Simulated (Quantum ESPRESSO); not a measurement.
## Mn2As: which magnetic order is lowest

Wanted: the moments of Mn2As and the energy of each order that was tried.

Program: Quantum ESPRESSO 7.5. Level of theory: LDA; plane waves with GBRV 1.5 LDA potentials, no spin-orbit coupling. Results are calculated unless marked as measured.

## Step 1: Set-up

The structure is tetragonal, space group P4/nmm (No. 129). The conventional cell has a = 3.769 Å, b = 3.769 Å, c = 6.278 Å, α = 90.00°, β = 90.00°, γ = 90.00°. Nearest to Mn lie 4 As at 2.51 Å and 8 Mn at 2.67 to 2.80 Å. Mn has 5 As at 2.54 to 2.70 Å and 4 Mn at 2.80 Å nearest. Nearest to As lie 9 Mn at 2.51 to 2.70 Å. Farther neighbours are not listed.

The cell comes from the Crystallography Open Database.

## Step 2: Run 1, typed as ferro ++++

The signs are those of the starting moments on the seeded atoms, the atoms that are given a moment.

pw.in reads:

```
&CONTROL
  calculation = 'scf'
  prefix = 'pwscf'
  outdir = './tmp'
  pseudo_dir = './pseudo'
  disk_io = 'nowf'
/
&SYSTEM
  ibrav = 0
  celldm(1) = 8
  nat = 6
  ntyp = 2
  ecutwfc = 40
  ecutrho = 280
  nbnd = 53
  occupations = 'smearing'
  smearing = 'fd'
  degauss = 0.00734986
  nspin = 2
  starting_magnetization(1) = 0.2333
  starting_magnetization(2) = 0
/
&ELECTRONS
  conv_thr = 1.2d-08
  electron_maxstep = 150
  mixing_beta = 0.3
/
ATOMIC_SPECIES
Mn     54.9380 mn_lda_v1.5.uspp.F.UPF
As     74.9216 as_lda_v1.uspp.F.UPF
CELL_PARAMETERS alat
   0.8902972204643    0.0000000000000    0.0000000000000
   0.0000000000000    0.8902972204643    0.0000000000000
   0.0000000000000    0.0000000000000    1.4829625763001
ATOMIC_POSITIONS crystal
Mn      0.0000000000    0.0000000000    0.0000000000
Mn      0.5000000000    0.5000000000    0.0000000000
Mn      0.5000000000    0.0000000000    0.6700000000
Mn      0.0000000000    0.5000000000    0.3300000000
As      0.5000000000    0.0000000000    0.2650000000
As      0.0000000000    0.5000000000    0.7350000000
K_POINTS automatic
8 8 4 0 0 0
```

Launch:

```console
$ OMP_NUM_THREADS=1 mpirun -n 4 pw.x -nk 4 -in pw.in > pw.out
```

Output:

```text
Program PWSCF v.7.5 starts

     Message from routine setup:
     using ibrav=0 with symmetry is DISCOURAGED, use correct ibrav instead

     K-points division:     npool     =       4
     Subspace diagonalization in iterative solution of the eigenvalue problem:

     G-vector sticks info
     --------------------
     sticks:   dense  smooth     PW     G-vecs:    dense   smooth      PW
     Sum        1117     657    193                47547    20535    3491

     Using Slab Decomposition

     bravais-lattice index     =            0
     lattice parameter (alat)  =       8.0000  a.u.
     unit-cell volume          =     601.8249 (a.u.)^3
     number of atoms/cell      =            6
     number of atomic types    =            2
     number of electrons       =        70.00
     number of Kohn-Sham states=           53
     kinetic-energy cutoff     =      40.0000  Ry
     charge density cutoff     =     280.0000  Ry
     scf convergence threshold =      1.2E-08
     mixing beta               =       0.3000
     number of iterations used =            8  plain     mixing
     Exchange-correlation= SLA  PZ   NOGX NOGC
                           (   1   1   0   0   0   0   0)

     celldm(1)=   8.000000  celldm(2)=   0.000000  celldm(3)=   0.000000
     celldm(4)=   0.000000  celldm(5)=   0.000000  celldm(6)=   0.000000

     crystal axes: (cart. coord. in units of alat)
               a(1) = (   0.890297   0.000000   0.000000 )
               a(2) = (   0.000000   0.890297   0.000000 )
               a(3) = (   0.000000   0.000000   1.482963 )

     reciprocal axes: (cart. coord. in units 2 pi/alat)
               b(1) = (  1.123220  0.000000  0.000000 )
               b(2) = (  0.000000  1.123220  0.000000 )
               b(3) = (  0.000000  0.000000  0.674326 )

     PseudoPot. # 1 for Mn read from file:
     mn_lda_v1.5.uspp.F.UPF
     Pseudo is Ultrasoft + core correction, Zval = 15.0
     Generated by new atomic code, or converted to UPF format
     Using radial grid of  859 points,  6 beta functions with:
                l(1) =   0
                l(2) =   0
                l(3) =   1
                l(4) =   1
                l(5) =   2
                l(6) =   2
     Q(r) pseudized with  8 coefficients,  rinner =    0.950   0.950   0.950
                                                       0.950   0.950

     PseudoPot. # 2 for As read from file:
     as_lda_v1.uspp.F.UPF
     Pseudo is Ultrasoft + core correction, Zval =  5.0
     Generated by new atomic code, or converted to UPF format
     Using radial grid of  875 points,  6 beta functions with:
                l(1) =   0
                l(2) =   0
                l(3) =   1
                l(4) =   1
                l(5) =   2
                l(6) =   2
     Q(r) pseudized with  8 coefficients,  rinner =    1.300   1.300   1.300
                                                       1.300   1.300

     atomic species   valence    mass     pseudopotential
     Mn               15.00    54.93800     Mn( 1.00)
     As                5.00    74.92160     As( 1.00)

     Starting magnetic structure
     atomic species   magnetization
     Mn              0.233
     As              0.000

     16 Sym. Ops., with inversion, found ( 8 have fractional translation)

   Cartesian axes

     site n.     atom                  positions (alat units)
         1        Mn     tau(   1) = (   0.0000000   0.0000000   0.0000000  )
         2        Mn     tau(   2) = (   0.4451486   0.4451486   0.0000000  )
         3        Mn     tau(   3) = (   0.4451486   0.0000000   0.9935849  )
         4        Mn     tau(   4) = (   0.0000000   0.4451486   0.4893777  )
         5        As     tau(   5) = (   0.4451486   0.0000000   0.3929851  )
         6        As     tau(   6) = (   0.0000000   0.4451486   1.0899775  )

     number of k points=    45  Fermi-Dirac smearing, width (Ry)=  0.0073
                       cart. coord. in units 2pi/alat
        k(    1) = (   0.0000000   0.0000000   0.0000000), wk =   0.0039062
        k(    2) = (   0.0000000   0.0000000   0.1685815), wk =   0.0078125
        k(    3) = (   0.0000000   0.0000000  -0.3371629), wk =   0.0039062
        k(    4) = (   0.0000000   0.1404025   0.0000000), wk =   0.0156250
        k(    5) = (   0.0000000   0.1404025   0.1685815), wk =   0.0312500
        [... 40 further k-points ...]

     Dense  grid:    47547 G-vectors     FFT dimensions: (  40,  40,  64)

     Smooth grid:    20535 G-vectors     FFT dimensions: (  30,  30,  48)

     Check: negative core charge=   -0.000039
     Generating pointlists ...
     new r_m :   0.2449 (alat units)  1.9595 (a.u.) for type    1
     new r_m :   0.2449 (alat units)  1.9595 (a.u.) for type    2

     Initial potential from superposition of free atoms

     starting charge      67.9993, renormalised to      70.0000
     Starting wfcs are   60 randomized atomic wfcs

     Self-consistent Calculation

     iteration #  1     ecut=    40.00 Ry     beta= 0.30
     Davidson diagonalization with overlap
     ethr =  1.00E-02,  avg # of iterations =  3.0

     total energy              =    -923.06314878 Ry
     estimated scf accuracy    <       4.97555915 Ry

     total magnetization       =     9.11 Bohr mag/cell
     absolute magnetization    =     9.38 Bohr mag/cell

     iteration #  2     ecut=    40.00 Ry     beta= 0.30
     Davidson diagonalization with overlap
     ethr =  7.11E-03,  avg # of iterations =  2.1

     total energy              =    -922.42914625 Ry
     estimated scf accuracy    <      13.80144930 Ry

     total magnetization       =     7.55 Bohr mag/cell
     absolute magnetization    =     8.01 Bohr mag/cell

     iteration #  3     ecut=    40.00 Ry     beta= 0.30
     Davidson diagonalization with overlap
     ethr =  7.11E-03,  avg # of iterations =  1.4

     total energy              =    -923.27215955 Ry
     estimated scf accuracy    <      33.55397127 Ry

     total magnetization       =     4.24 Bohr mag/cell
     absolute magnetization    =     4.77 Bohr mag/cell

     [... further iterations left out ...]

     iteration # 13     ecut=    40.00 Ry     beta= 0.30
     Davidson diagonalization with overlap
     ethr =  9.41E-10,  avg # of iterations =  2.7

     total energy              =    -924.34980675 Ry
     estimated scf accuracy    <       0.00000013 Ry

     total magnetization       =    10.30 Bohr mag/cell
     absolute magnetization    =    10.84 Bohr mag/cell

     iteration # 14     ecut=    40.00 Ry     beta= 0.30
     Davidson diagonalization with overlap
     ethr =  1.91E-10,  avg # of iterations =  3.1

     total energy              =    -924.34980681 Ry
     estimated scf accuracy    <       0.00000003 Ry

     total magnetization       =    10.30 Bohr mag/cell
     absolute magnetization    =    10.84 Bohr mag/cell

     iteration # 15     ecut=    40.00 Ry     beta= 0.30
     Davidson diagonalization with overlap
     ethr =  4.79E-11,  avg # of iterations =  2.9

     total energy              =    -924.34980682 Ry
     estimated scf accuracy    <       0.00000002 Ry

     total magnetization       =    10.30 Bohr mag/cell
     absolute magnetization    =    10.84 Bohr mag/cell

     iteration # 16     ecut=    40.00 Ry     beta= 0.30
     Davidson diagonalization with overlap
     ethr =  2.75E-11,  avg # of iterations =  1.7

     Magnetic moment per site  (integrated on atomic sphere of radius R)
     atom   1 (R=0.245)  charge= 13.3907  magn=  1.9189
     atom   2 (R=0.245)  charge= 13.3907  magn=  1.9189
     atom   3 (R=0.245)  charge= 13.2276  magn=  3.1178
     atom   4 (R=0.245)  charge= 13.2276  magn=  3.1178
     atom   5 (R=0.245)  charge=  2.9002  magn= -0.0841
     atom   6 (R=0.245)  charge=  2.9002  magn= -0.0841

     End of self-consistent calculation

     [... lines left out ...]
     the Fermi energy is    13.2594 ev

!    total energy              =    -924.34980683 Ry
     estimated scf accuracy    <          1.1E-09 Ry
     smearing contrib. (-TS)   =      -0.01201000 Ry
     internal energy E=F+TS    =    -924.33779682 Ry

     The total energy is F=E-TS. E is the sum of the following terms:
     one-electron contribution =    -507.23849562 Ry
     hartree contribution      =     284.64772843 Ry
     xc contribution           =    -167.42861309 Ry
     ewald contribution        =    -534.31841654 Ry

     total magnetization       =    10.30 Bohr mag/cell
     absolute magnetization    =    10.84 Bohr mag/cell

     convergence has been achieved in  16 iterations

=------------------------------------------------------------------------------=
   JOB DONE.
=------------------------------------------------------------------------------=
```

Wall time 70 s (4 MPI ranks of Arm Neoverse V2, shared host); peak memory 0.65 GiB.

Spin moment in the atom's sphere by atom:

```
atom  spin moment in the atom's sphere (μB)
 Mn1                                   1.92
 Mn2                                   1.92
 Mn3                                   3.12
 Mn4                                   3.12
 As5                                  -0.08
 As6                                  -0.08
```

Read from the output:

```
smearing term TS       : 0.1634 eV
magnetization          : 10.30 μB
absolute magnetization : 10.84 μB
final state            : ferromagnetic
```

## Step 3: Run 2 (antiferro ++−−)

pw.in reads:

```
&CONTROL
  calculation = 'scf'
  prefix = 'pwscf'
  outdir = './tmp'
  pseudo_dir = './pseudo'
  disk_io = 'nowf'
/
&SYSTEM
  ibrav = 0
  celldm(1) = 8
  nat = 6
  ntyp = 3
  ecutwfc = 40
  ecutrho = 280
  nbnd = 46
  occupations = 'smearing'
  smearing = 'fd'
  degauss = 0.00734986
  nspin = 2
  starting_magnetization(1) = 0.2333
  starting_magnetization(2) = -0.2333
  starting_magnetization(3) = 0
/
&ELECTRONS
  conv_thr = 1.2d-08
  electron_maxstep = 150
  mixing_beta = 0.3
/
ATOMIC_SPECIES
Mn1    54.9380 mn_lda_v1.5.uspp.F.UPF
Mn2    54.9380 mn_lda_v1.5.uspp.F.UPF
As     74.9216 as_lda_v1.uspp.F.UPF
CELL_PARAMETERS alat
   0.8902972204643    0.0000000000000    0.0000000000000
   0.0000000000000    0.8902972204643    0.0000000000000
   0.0000000000000    0.0000000000000    1.4829625763001
ATOMIC_POSITIONS crystal
Mn1     0.0000000000    0.0000000000    0.0000000000
Mn1     0.5000000000    0.5000000000    0.0000000000
Mn2     0.5000000000    0.0000000000    0.6700000000
Mn2     0.0000000000    0.5000000000    0.3300000000
As      0.5000000000    0.0000000000    0.2650000000
As      0.0000000000    0.5000000000    0.7350000000
K_POINTS automatic
8 8 4 0 0 0
```

Output:

```text
[banner, memory and clock lines left out]
Program PWSCF v.7.5 starts

     Message from routine setup:
     using ibrav=0 with symmetry is DISCOURAGED, use correct ibrav instead

     bravais-lattice index     =            0
     lattice parameter (alat)  =       8.0000  a.u.
     unit-cell volume          =     601.8249 (a.u.)^3
     number of atoms/cell      =            6
     number of atomic types    =            3
     number of electrons       =        70.00
     number of Kohn-Sham states=           46
     kinetic-energy cutoff     =      40.0000  Ry
     charge density cutoff     =     280.0000  Ry
     scf convergence threshold =      1.2E-08
     mixing beta               =       0.3000
     number of iterations used =            8  plain     mixing
     Exchange-correlation= SLA  PZ   NOGX NOGC
                           (   1   1   0   0   0   0   0)

     celldm(1)=   8.000000  celldm(2)=   0.000000  celldm(3)=   0.000000
     celldm(4)=   0.000000  celldm(5)=   0.000000  celldm(6)=   0.000000

     crystal axes: (cart. coord. in units of alat)
               a(1) = (   0.890297   0.000000   0.000000 )
               a(2) = (   0.000000   0.890297   0.000000 )
               a(3) = (   0.000000   0.000000   1.482963 )

     reciprocal axes: (cart. coord. in units 2 pi/alat)
               b(1) = (  1.123220  0.000000  0.000000 )
               b(2) = (  0.000000  1.123220  0.000000 )
               b(3) = (  0.000000  0.000000  0.674326 )

     PseudoPot. # 1 for Mn read from file:
     mn_lda_v1.5.uspp.F.UPF
     Pseudo is Ultrasoft + core correction, Zval = 15.0

     PseudoPot. # 2 for Mn read from file:
     mn_lda_v1.5.uspp.F.UPF
     Pseudo is Ultrasoft + core correction, Zval = 15.0

     PseudoPot. # 3 for As read from file:
     as_lda_v1.uspp.F.UPF
     Pseudo is Ultrasoft + core correction, Zval =  5.0

     atomic species   valence    mass     pseudopotential
     Mn1              15.00    54.93800     Mn( 1.00)
     Mn2              15.00    54.93800     Mn( 1.00)
     As                5.00    74.92160     As( 1.00)

     Starting magnetic structure
     atomic species   magnetization
     Mn1             0.233
     Mn2            -0.233
     As              0.000

     16 Sym. Ops., with inversion, found ( 8 have fractional translation)

   Cartesian axes

     site n.     atom                  positions (alat units)
         1        Mn1    tau(   1) = (   0.0000000   0.0000000   0.0000000  )
         2        Mn1    tau(   2) = (   0.4451486   0.4451486   0.0000000  )
         3        Mn2    tau(   3) = (   0.4451486   0.0000000   0.9935849  )
         4        Mn2    tau(   4) = (   0.0000000   0.4451486   0.4893777  )
         5        As     tau(   5) = (   0.4451486   0.0000000   0.3929851  )
         6        As     tau(   6) = (   0.0000000   0.4451486   1.0899775  )

     number of k points=    45  Fermi-Dirac smearing, width (Ry)=  0.0073
                       cart. coord. in units 2pi/alat
        k(    1) = (   0.0000000   0.0000000   0.0000000), wk =   0.0039062
        k(    2) = (   0.0000000   0.0000000   0.1685815), wk =   0.0078125
        k(    3) = (   0.0000000   0.0000000  -0.3371629), wk =   0.0039062
        k(    4) = (   0.0000000   0.1404025   0.0000000), wk =   0.0156250
        k(    5) = (   0.0000000   0.1404025   0.1685815), wk =   0.0312500
        [... 40 further k-points ...]

     Dense  grid:    47547 G-vectors     FFT dimensions: (  40,  40,  64)

     Smooth grid:    20535 G-vectors     FFT dimensions: (  30,  30,  48)

     Check: negative core charge=   -0.000039
     Generating pointlists ...
     new r_m :   0.2449 (alat units)  1.9595 (a.u.) for type    1
     new r_m :   0.2477 (alat units)  1.9820 (a.u.) for type    2
     new r_m :   0.2449 (alat units)  1.9595 (a.u.) for type    3

     Initial potential from superposition of free atoms

     starting charge      67.9993, renormalised to      70.0000
     Starting wfcs are   60 randomized atomic wfcs

     Self-consistent Calculation

     iteration #  1     ecut=    40.00 Ry     beta= 0.30
     Davidson diagonalization with overlap
     ethr =  1.00E-02,  avg # of iterations =  2.3

     total energy              =    -923.21376750 Ry
     estimated scf accuracy    <       4.70239087 Ry

     total magnetization       =    -1.26 Bohr mag/cell
     absolute magnetization    =    10.25 Bohr mag/cell

     iteration #  2     ecut=    40.00 Ry     beta= 0.30
     Davidson diagonalization with overlap
     ethr =  6.72E-03,  avg # of iterations =  3.2

     total energy              =    -922.35346868 Ry
     estimated scf accuracy    <      16.19326643 Ry

     total magnetization       =     1.61 Bohr mag/cell
     absolute magnetization    =     7.74 Bohr mag/cell

     [... further iterations left out ...]

     iteration # 15     ecut=    40.00 Ry     beta= 0.30
     Davidson diagonalization with overlap
     ethr =  4.25E-10,  avg # of iterations =  3.6

     total energy              =    -924.37225400 Ry
     estimated scf accuracy    <       0.00000018 Ry

     total magnetization       =    -2.75 Bohr mag/cell
     absolute magnetization    =    11.32 Bohr mag/cell

     iteration # 16     ecut=    40.00 Ry     beta= 0.30
     Davidson diagonalization with overlap
     ethr =  2.60E-10,  avg # of iterations =  2.3

     Magnetic moment per site  (integrated on atomic sphere of radius R)
     atom   1 (R=0.245)  charge= 13.3859  magn=  1.9959
     atom   2 (R=0.245)  charge= 13.3859  magn=  1.9959
     atom   3 (R=0.248)  charge= 13.2625  magn= -3.2724
     atom   4 (R=0.248)  charge= 13.2625  magn= -3.2724
     atom   5 (R=0.245)  charge=  2.9181  magn= -0.0162
     atom   6 (R=0.245)  charge=  2.9181  magn= -0.0162

     End of self-consistent calculation

     [... lines left out ...]
     the Fermi energy is    13.2381 ev

!    total energy              =    -924.37225403 Ry
     estimated scf accuracy    <          8.7E-09 Ry
     smearing contrib. (-TS)   =      -0.01050184 Ry
     internal energy E=F+TS    =    -924.36175219 Ry

     The total energy is F=E-TS. E is the sum of the following terms:
     one-electron contribution =    -506.81426616 Ry
     hartree contribution      =     284.22705730 Ry
     xc contribution           =    -167.45612679 Ry
     ewald contribution        =    -534.31841654 Ry

     total magnetization       =    -2.75 Bohr mag/cell
     absolute magnetization    =    11.32 Bohr mag/cell

     convergence has been achieved in  16 iterations
```

The job ended after 63 s (4 MPI ranks; peak memory 0.64 GiB; 4.2 min of CPU time).

Spin moment in the atom's sphere by atom:

```
atom  spin moment in the atom's sphere (μB)
 Mn1                                   2.00
 Mn2                                   2.00
 Mn3                                  -3.27
 Mn4                                  -3.27
 As5                                  -0.02
 As6                                  -0.02
```

Numbers from this step:

* smearing term TS: 0.1429 eV
* magnetization: -2.753 μB
* absolute magnetization: 11.32 μB
* final state: ferrimagnetic

(Continued in part 2 of 2.)

[Logs and program files are shortened in this print: banners, set-up blocks, solver, clock and traceback lines can be left out without a mark of their own.]

[Logs are printed without paths, hosts, clocks, repeated set-up lines and the standing remarks that a program may print on its own settings, such as how far it seeks lower states.]

[Hosts, paths, dates, database ids (printed as entryN), source tags and the programs' standing remarks are cut or masked in the printed files.]

[Where a cell is said to come from a database of computed structures, the database is the Materials Project.]
